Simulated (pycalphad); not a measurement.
An equivalent pycalphad script:

```python
from pycalphad import Database, equilibrium, calculate, variables as v
import numpy as np
db = Database('COST507.tdb')
comps = ['CU', 'MG', 'AL', 'VA']
phases = ['ALCU_DELTA', 'ALCU_EPSILON', 'ALCU_ETA', 'ALCU_PRIME', 'ALCU_THETA', 'ALCU_ZETA', 'ALMG_BETA', 'ALMG_EPS', 'ALMG_GAMMA', 'BCC_A2', 'CUMG2', 'FCC_A1', 'GAMMA_D83', 'GAMMA_H', 'HCP_A3', 'LAVES_C15', 'LAVES_C36', 'LIQUID', 'QPHASE', 'SPHASE', 'TAU', 'VPHASE']
eq = equilibrium(db, comps, phases, {v.X('MG'): 0.816, v.X('AL'): 0.148, v.T: np.arange(1650, 349, -25), v.P: 101325, v.N: 1}, output=['HM', 'SM'])
```

CALPHAD calculation (pycalphad, COST 507 light-alloy database (1999)), 1 atm. No gas phase is included, though pure Mg would boil below 1650 K. The database dates from 1999; later assessments differ in places, in temperatures and in the compounds included. Amounts are mole fractions of atoms. Kinetics are ignored, which matters at the lower temperatures.

Results at three of the temperatures:

```
T = 1175.00 K, P = 101325 Pa, N = 1 mol of atoms
G = -66592 J/mol, H = 32464 J/mol, S = 84.30 J/(mol K)  (SER reference)
chemical potentials (J/mol): Cu -117217, Mg -62555, Al -76538
phase             fraction      x(Cu)      x(Mg)      x(Al)
LIQUID              1.0000     0.0360     0.8160     0.1480
```

```
T = 650.00 K, P = 101325 Pa, N = 1 mol of atoms
G = -28121 J/mol, H = 7311 J/mol, S = 54.51 J/(mol K)  (SER reference)
chemical potentials (J/mol): Cu -76842, Mg -25634, Al -29981
phase             fraction      x(Cu)      x(Mg)      x(Al)
HCP_A3              0.8080   1.25e-06     0.9208     0.0792
QPHASE              0.1920     0.1875     0.3750     0.4375
```

```
T = 450.00 K, P = 101325 Pa, N = 1 mol of atoms
G = -18339 J/mol, H = 916 J/mol, S = 42.79 J/(mol K)  (SER reference)
chemical potentials (J/mol): Cu -69455, Mg -15608, Al -20964
phase             fraction      x(Cu)      x(Mg)      x(Al)
HCP_A3              0.7131   1.65e-09     0.9844     0.0156
TAU                 0.2678     0.1210     0.3991     0.4799
QPHASE              0.0192     0.1875     0.3750     0.4375
```

Changes of the phase set, refined by bisection:

```csv
T (K),phases above,phases below
816.5,liquid,hcp + liquid
757.8,hcp + liquid,hcp + LAVES_C36 + liquid
729.7,hcp + LAVES_C36 + liquid,hcp + liquid + QPHASE
725.2,hcp + liquid + QPHASE,hcp + QPHASE
636.2,hcp + QPHASE,hcp + QPHASE + TAU
626.0,hcp + QPHASE + TAU,hcp + QPHASE
625.4,hcp + QPHASE,ALMG_GAMMA + hcp + QPHASE
624.5,ALMG_GAMMA + hcp + QPHASE,hcp + QPHASE + TAU
430.3,hcp + QPHASE + TAU,hcp + TAU
```

Database names, with the compositions (at.%) that they take in these runs: LAVES_C36: Al 36 Mg 33 Cu 31; QPHASE: Al 44 Mg 37 Cu 19; ALMG_GAMMA: Mg 59 Al 41; TAU: Al 48 Mg 40 Cu 10-12. HCP_A3 is hcp.
